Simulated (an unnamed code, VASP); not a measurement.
# NiTeSe in two plane-wave programs

Aim: how closely do two programs agree when they are given the same cell, functional and k mesh? Of the first pair: The structure shown is the start of the unnamed-code relaxation below; VASP solves that cell, so the two are compared at the walk's first step.

Program: the unnamed code. Level of theory: plane waves, with VASP 6.6.1 beside it; RPBE. Results are calculated unless marked as measured.

## 1. The structure

The cell holds 3 atoms: 1 Te, 1 Se and 1 Ni. Its edges and angles: a = 3.705 Å, b = 3.705 Å, c = 28.882 Å, α = 90.0°, β = 90.0°, γ = 120.0°. As first built, before any earlier steps moved the atoms or strained the cell (in the runner's words): the Te of the upper face replaced by Se in a single layer of NiTe2. Vacuum lies along c. The height across the vacuum is the one that the program set for its solve, not the one typed.

## 2. The unnamed code: relaxation, RPBE

The unnamed code runs on its default PAW (the set named soft_2) files.

The two programs are compared at the cell with which this relaxation starts, whose forces are those of its first step.

input.yaml

```yaml
crystal:
  lattice:
    - [3.704629495, 0.0, 0.0]
    - [-1.8523147475, 3.2083032543, 0.0]
    - [0.0, 0.0, 18.6485]
  atoms:
    - { symbol: Te, position: [0.6666666667, 0.3333333333, 0.43186488] }
    - { symbol: Se, position: [0.0, 0.0, 0.56813512] }
    - { symbol: Ni, position: [0.3333333333, 0.6666666667, 0.5], spin: 1.0 }
  periodic: [true, true, false]
magnetization:
  spin_polarized: true
kpoints:
  mp_grid: { grid: [7, 7, 1] }
scf:
  occupations: { method: fermi_dirac, width: 0.05 }
hamiltonian:
  xc: rpbe
output:
  forces: true
  stress: true
relax:
  f_tol: 0.02
  max_steps: 50
  cell: {}
```

The run is started by

```bash
dft run input.yaml --threads 1 --pin off --max-ram 4096MiB --backend cpu --events-out ev --progress --plain --runs-dir out
```

Numbers of over 12 decimals in the logs are rounded to 6 here.

The program printed:

```text
Warning: crystal.periodic: the lattice vector that does not repeat stood 0.000° off the slab's normal, 18.648 Å along it as the deck builds it. The run solves the slab on a vector along the normal, 28.882 Å long, with every atom where it was (on the deck's vector they left 16.11 Å outside them, and the widest stretch free of ions among them is 1.27 Å). A fractional position that the run reports is one of the run's ce [...]
crystal.periodic: the lattice vector that does not repeat stood 0.000° off the slab's normal, 18.648 Å along it as the deck builds it. The run solves the slab on a vector along the normal, 28.882 Å long, with every atom where it was (on the deck's vector they left 16.11 Å outside them, and the widest stretch free of ions among them is 1.27 Å). A fractional position that the run reports is one of the run's cell, which [...]
Engine: dft, aarch64-unknown-linux-gnu
Pseudopotentials: kind: paw
Pseudopotential: Te, paw, valence charge 16, recommended cutoff 420 eV (normal), Te.paw
Pseudopotential: Se, paw, valence charge 16, recommended cutoff 420 eV (normal), Se.paw
Pseudopotential: Ni, paw, valence charge 18, recommended cutoff 420 eV (normal), Ni.paw
Functional definition: RPBE
  parameter kappa = 0.804
  parameter beta = 0.066725
  exchange = rpbe_x(kappa = kappa, mu = beta*pi^2/3)
  correlation = pbe_c(beta = beta)
Crystal: 3 atoms, lattice volume = 343.285 Å³
Basis set: ecut = 420 eV, 6721 PW (Γ), exchange–correlation on 50×50×400 points (8 copies of the dense FFT grid, shifted against one another)
Bands: 31, of which v1, the nominal top of the filled ones, is band 25 counted from 1 (24 counted from 0)
Symmetry: 6 space group operations
Space group: P3m1 (ITA 156), of the structure as read, at distance tolerance 7.0e-5 Å
Magnetic group: BNS 156.49 (UNI 1279), of the structure as read, at distance tolerance 7.0e-5 Å
k-points: 8 of 49 (time reversal used)
Non-local potential: Te, projectors of the file, l = 0: 2, l = 1: 2, l = 2: 2, l = 3: 2
Non-local potential: Se, projectors of the file, l = 0: 2, l = 1: 2, l = 2: 3, l = 3: 1
Non-local potential: Ni, projectors of the file, l = 0: 3, l = 1: 2, l = 2: 3, l = 3: 1
PAW form: soft (Blöchl's): semilocal exchange-correlation on the pseudo side does not see the compensation charge
PAW frozen core: Te, regenerated for the run's functional, and the local potential with it (the file was generated under x = pbe(κ = 0.804, μ = 0.219515), c = pbe(β = 0.066725))
PAW frozen core: Se, regenerated for the run's functional, and the local potential with it (the file was generated under x = pbe(κ = 0.804, μ = 0.219515), c = pbe(β = 0.066725))
[...]
SCF iter   5: F=—  HF=-18309.274082 eV  |F-HF|=—  |Δ(HF+E_count)|=   1.50e-7  Δρ=3.61e-6 (↑3.61e-6 ↓2.46e-6)  dr2=8.97e-8  dr2_m=1.09e-8  M=0.000 μB ∫|m|=0.000 μB  β_m=0.40  ethr=9.60e-10  ⟨swp⟩=3.2  Hψ=937  notcnv=0
SCF iter   6: F=—  HF=-18309.274083 eV  |F-HF|=—  |Δ(HF+E_count)|=   4.30e-8  Δρ=2.33e-6 (↑9.76e-7 ↓2.33e-6)  dr2=2.81e-8  dr2_m=3.30e-9  M=0.000 μB ∫|m|=0.000 μB  β_m=0.53  ethr=1.79e-10  ⟨swp⟩=3.5  Hψ=879  notcnv=0
SCF iter   7: F=—  HF=-18309.274083 eV  |F-HF|=—  |Δ(HF+E_count)|=   5.11e-8  Δρ=8.18e-7 (↑3.62e-7 ↓8.18e-7)  dr2=4.01e-9  dr2_m=4.82e-10  M=0.000 μB ∫|m|=0.000 μB  β_m=0.61  ethr=5.63e-11  ⟨swp⟩=3.1  Hψ=833  notcnv=0
SCF iter   8: F=—  HF=-18309.274083 eV  |F-HF|=—  |Δ(HF+E_count)|=   1.09e-8  Δρ=5.24e-7 (↑2.54e-7 ↓5.24e-7)  dr2=1.86e-9  dr2_m=7.00e-11  M=0.000 μB ∫|m|=0.000 μB  β_m=0.68  ethr=8.03e-12  ⟨swp⟩=3.4  Hψ=965  notcnv=0
SCF iter   9: F=—  HF=-18309.274083 eV  |F-HF|=—  |Δ(HF+E_count)|=   3.42e-9  Δρ=9.86e-7 (↑9.16e-7 ↓9.86e-7)  dr2=1.14e-8  dr2_m=5.71e-12  M=0.000 μB ∫|m|=0.000 μB  β_m=0.76  ethr=3.71e-12  ⟨swp⟩=3.2  Hψ=894  notcnv=0
SCF iter  10: F=-18309.274083 eV  HF=-18309.274083 eV  |F-HF|=1.37e-9  |Δ(HF+E_count)|=  5.57e-10  Δρ=3.24e-7 (↑3.12e-7 ↓3.24e-7)  dr2=1.28e-9  dr2_m=2.85e-13  M=0.000 μB ∫|m|=0.000 μB  ethr=3.71e-12  ⟨swp⟩=3.8  Hψ=1639  notcnv=0
the starting moments were not kept: the SCF closed with an absolute magnetisation of 5.6e-7 μB, where they sum to 1 μB in size (1 site). That is at most 0.1 of that sum. Measured as dr2_m measures the in/out step, that magnetisation stands 3.0e-14 eV from none, at or under the dr2_threshold of 7.3e-9 eV: it is no larger than a step whose dr2_m would equal this threshold.
SCF 5 converged in 10 iterations: F = -18309.274083 eV  dr2 = 1.28e-9
relax step   5: F+E_penalty+E_count = -18309.27408258 eV  Δ(F+E_penalty+E_count) = -1.436e-4 eV  max|allowed force component| = 1.710e-3 eV/Å  Δτ_max = 0.0040 Å  P = -0.022 N/m  Ω = 344.243 Å³  energy of the carried Pulay correction = -3.041e-5 eV  fix = [c, alpha, beta]  reactions: c -0.000 N/m  (10 SCF iters, dr2 threshold 7.30e-9 eV, accepted)
Initial wavefunctions: pseudopotential atomic-orbital guess (no wavefunctions were taken with the density)
iter 1 solved again at ethr=6.13e-7 eV; its pass at ethr=3.10e-3 eV (dr2=3.06e-4 eV) is discarded
[...]
SCF iter   2: F=—  HF=-18309.273512 eV  |F-HF|=—  |Δ(HF+E_count)|=   2.31e-3  Δρ=1.55e-5 (↑1.55e-5 ↓1.55e-5)  dr2=2.39e-7  dr2_m=6.90e-14  M=0.000 μB ∫|m|=0.000 μB  β_m=0.53  ethr=1.24e-9  ⟨swp⟩=4.6  Hψ=1449  notcnv=0
SCF iter   3: F=—  HF=-18309.273891 eV  |F-HF|=—  |Δ(HF+E_count)|=   3.79e-4  Δρ=8.74e-6 (↑8.74e-6 ↓8.74e-6)  dr2=4.41e-7  dr2_m=7.50e-14  M=0.000 μB ∫|m|=0.000 μB  β_m=0.43  ethr=4.77e-10  ⟨swp⟩=3.9  Hψ=1118  notcnv=0
SCF iter   4: F=—  HF=-18309.274098 eV  |F-HF|=—  |Δ(HF+E_count)|=   2.07e-4  Δρ=2.15e-6 (↑2.15e-6 ↓2.15e-6)  dr2=1.16e-7  dr2_m=5.46e-15  M=0.000 μB ∫|m|=0.000 μB  β_m=0.34  ethr=4.77e-10  ⟨swp⟩=3.2  Hψ=851  notcnv=0
SCF iter   5: F=—  HF=-18309.274121 eV  |F-HF|=—  |Δ(HF+E_count)|=   2.35e-5  Δρ=9.97e-7 (↑9.97e-7 ↓9.97e-7)  dr2=7.31e-9  dr2_m=1.35e-14  M=0.000 μB ∫|m|=0.000 μB  β_m=0.45  ethr=2.32e-10  ⟨swp⟩=2.5  Hψ=697  notcnv=0
SCF iter   6: F=—  HF=-18309.274129 eV  |F-HF|=—  |Δ(HF+E_count)|=   7.36e-6  Δρ=5.72e-7 (↑5.72e-7 ↓5.72e-7)  dr2=3.36e-9  dr2_m=2.38e-15  M=0.000 μB ∫|m|=0.000 μB  β_m=0.73  ethr=1.46e-11  ⟨swp⟩=3.3  Hψ=819  notcnv=0
SCF iter   7: F=—  HF=-18309.274134 eV  |F-HF|=—  |Δ(HF+E_count)|=   5.94e-6  Δρ=1.34e-7 (↑1.34e-7 ↓1.34e-7)  dr2=5.55e-10  dr2_m=1.74e-15  M=0.000 μB ∫|m|=0.000 μB  β_m=0.74  ethr=6.71e-12  ⟨swp⟩=3.2  Hψ=820  notcnv=0
SCF iter   8: F=—  HF=-18309.274115 eV  |F-HF|=—  |Δ(HF+E_count)|=   1.96e-5  Δρ=1.50e-7 (↑1.50e-7 ↓1.50e-7)  dr2=3.36e-9  dr2_m=1.07e-15  M=0.000 μB ∫|m|=0.000 μB  β_m=0.74  ethr=1.11e-12  ⟨swp⟩=5.6  Hψ=1272  notcnv=0
SCF iter   9: F=—  HF=-18309.274115 eV  |F-HF|=—  |Δ(HF+E_count)|=   6.38e-9  Δρ=1.35e-7 (↑1.35e-7 ↓1.35e-7)  dr2=2.25e-9  dr2_m=3.20e-16  M=0.000 μB ∫|m|=0.000 μB  β_m=0.87  ethr=1.11e-12  ⟨swp⟩=2.4  Hψ=660  notcnv=0
SCF iter  10: F=—  HF=-18309.274115 eV  |F-HF|=—  |Δ(HF+E_count)|=   1.81e-8  Δρ=7.82e-8 (↑7.79e-8 ↓7.82e-8)  dr2=4.82e-10  dr2_m=3.50e-16  M=0.000 μB ∫|m|=0.000 μB  β_m=0.93  ethr=1.11e-12  ⟨swp⟩=2.9  Hψ=773  notcnv=0
SCF iter  11: F=—  HF=-18309.274115 eV  |F-HF|=—  |Δ(HF+E_count)|=   5.80e-9  Δρ=1.77e-8 (↑1.76e-8 ↓1.77e-8)  dr2=3.72e-11  dr2_m=5.01e-17  M=0.000 μB ∫|m|=0.000 μB  β_m=0.91  ethr=1.00e-12  ⟨swp⟩=2.6  Hψ=671  notcnv=0
SCF iter  12: F=—  HF=-18309.274115 eV  |F-HF|=—  |Δ(HF+E_count)|=   5.18e-9  Δρ=1.20e-8 (↑1.20e-8 ↓1.13e-8)  dr2=1.69e-12  dr2_m=6.38e-16  M=-0.000 μB ∫|m|=0.000 μB  β_m=0.88  ethr=1.00e-12  ⟨swp⟩=1.8  Hψ=585  notcnv=0
SCF iter  13: F=-18309.274115 eV  HF=-18309.274115 eV  |F-HF|=7.28e-12  |Δ(HF+E_count)|=  3.02e-10  Δρ=5.60e-9 (↑5.60e-9 ↓5.44e-9)  dr2=5.04e-12  dr2_m=1.08e-16  M=-0.000 μB ∫|m|=0.000 μB  ethr=1.00e-12  ⟨swp⟩=6.7  Hψ=2530  notcnv=0
the starting moments were not kept: the SCF closed with an absolute magnetisation of 1.4e-8 μB, where they sum to 1 μB in size (1 site). That is at most 0.1 of that sum. Measured as dr2_m measures the in/out step, that magnetisation stands 9.5e-17 eV from none, at or under the dr2_threshold of 1.9e-11 eV: it is no larger than a step whose dr2_m would equal this threshold.
SCF 6 converged in 13 iterations: F = -18309.274115 eV  dr2 = 5.04e-12
relax step   6: F+E_penalty+E_count = -18309.27411490 eV  Δ(F+E_penalty+E_count) = -3.232e-5 eV  max|allowed force component| = 1.713e-3 eV/Å  Δτ_max = 0.0000 Å  P = -0.022 N/m  Ω = 344.243 Å³  fix = [c, alpha, beta]  reactions: c -0.000 N/m  stress off target by 2.24e-2 N/m on what of the cell is left free  SCF on the basis re-selected at this cell (its energy is not comparable with the rows above)  (13 SCF iters)
basis re-selected at this cell: Δ(F+E_penalty+E_count) = -3.232e-5 eV, ΔP = -0.000 N/m vs the last step (what re-selecting the basis moved, of the pressure what is left beyond the Pulay correction that the steps carried, after the strain that the cell walked since its last selection, with what the two solves' SCF thresholds leave and, on support functions, any second-order correction that the steps lacked; it is no m [...]
SCF converged after 13 iterations
Magnetization: -0.0000 μB (25.0000 up, 25.0000 down)
Absolute magnetization: 0.0000 μB (∫|ρ↑−ρ↓|, with the PAW one-centre terms)
Spin contamination: 0.0000 ħ² per cell (⟨S²⟩ above its minimum at these occupations)
Per-site moments (μB) at R_I (Å): [(1.8712379841275166e-9, 1.055611), (1.1733236014149215e-9, 1.013487), (-5.2317732343682806e-9, 1.013487)]
Free energy (F): -18309.274115 eV
Harris-Foulkes:  -18309.274115 eV  (|F-HF|=7.28e-12)
Internal energy: -18309.264350 eV  (E = F + TS)
E sigma→0 (E₀):  -18309.269233 eV
Entropy (-TS):   -0.009765 eV (-3.255 meV/atom)
Fermi energy:    -4.678952 eV
--- Per-component energies (eV) ---
  E_band       = -1778.122588
  E_kinetic    = 579.057020
  E_local      = -119957.872129  (includes V_loc(G=0)·N_el)
  E_nonlocal   = -272.292206
  E_hartree    = 59434.089654
  E_xc         = -312.378834
  E_vxc        = -309.594767  (∫ρ·V_xc dr)
  E_paw        = -8224.136074  (= ΣΔE_a)
  E_vpaw       = -685.600141  (= ΣTr[D̂ρ^β])
  E_aug_tail   = -0.000277  (compensation charges beyond the density's cutoff)
  E_ewald      = 50444.626426
  E_core_change = -0.357929  (= ΣΔE_core)
  E_smearing   = -0.009765  (= −TS)
  E_closure    = -0.000000  (closes the sum)
  Σ components = -18309.274115   (vs F -18309.274115, Δ=0.00e0)
--- Forces (eV/Å), atoms counted from 1 ---
  atom   1  Te     0.00000000    -0.00000000    -0.00075439
  atom   2  Se     0.00000000    -0.00000000    -0.00095826
  atom   3  Ni     0.00000000     0.00000000     0.00171287
  max |Σ_I F_I| component: 2.09e-7 eV/Å
--- 2D stress c σ (N/m, compression-positive) ---
       -0.022404      -0.000000       0.000000
       -0.000000      -0.022404       0.000000
        0.000000       0.000000      -0.000000
  P = ½ c Tr σ = -0.0224 N/m
--- Relaxed structure (5 steps of the walk, 5 accepted, 1 SCFs on fresh bases) ---
  F+E_penalty+E_count = -18309.27411490 eV   max|allowed force component| = 1.713e-3 eV/Å   (the final SCF, on the basis selected at the relaxed cell)
  cell:  # Å, volume = 344.2427 Å³
    - [3.709795, 0.0, 0]
    - [-1.854897, 3.212776, 0]
    - [0, 0, 28.88247114128]
  atoms:
    - { symbol: Te, position: [0.666667, 0.333333, 0.276617] }
    - { symbol: Se, position: [0, 0, 0.366782] }
    - { symbol: Ni, position: [0.333333, 0.666667, 0.325104] }
```

It took 2.2 min on 1 thread of Arm Neoverse V1, shared host; peak memory 0.61 GiB.

[end of part 1 of 2]

[Lines on the potential files, build, host, timing and source positions are cut from VASP's logs without a mark.]

[Logs are printed without paths, hosts, clocks, repeated set-up lines and the standing remarks that a program may print on its own settings, such as how far it seeks lower states.]

[Hosts, paths, dates, database ids (printed as entryN), source tags and the programs' standing remarks are cut or masked in the printed files.]

[VASP runs that did not converge can be left out without a line of their own.]
